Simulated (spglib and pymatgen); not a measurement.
Film: Cr2HgS4, Fd-3m, origin choice 1 (No. 227), a = b = c = 10.3005 Å, α = β = γ = 90.00°.

Substrate: AlN, P6₃mc (No. 186), a = b = 3.1286 Å, c = 5.0170 Å, α = β = 90.00°, γ = 120.00°; face (100).

### Question
Find a small coincidence cell for low-index faces of Cr2HgS4 on AlN (100), and its misfit.

### Answer
This is not unique; one that fits is lattice matching after Zur and McGill, cells up to 250 Å², about 3 % in length and 1 % in angle, strain as put on the film; geometry alone, chemistry at the interface ignored.

| film face | film meshes | substrate meshes | area (Å²) | side 1 (Å) | side 2 (Å) | angle (°) | strain 1 (%) | strain 2 (%) |
|---|---|---|---|---|---|---|---|---|
| (001) | 3 | 10 | 157.0 | 10.03 | 16.43 | 72.2 | -2.6 | +0.9 |
| (110) | 3 | 14 | 219.7 | 10.03 | 21.90 | 90.0 | -2.6 | +0.2 |
| (111) | none | – | – | – | – | – | – | – |
| (211) | none | – | – | – | – | – | – | – |

AlN: Coordinates from mp-661 of the Materials Project (computed, not measured).

Coordinates from mp-15973 of the Materials Project (computed, not measured). (spglib and pymatgen; tolerance 0.01 Å.)
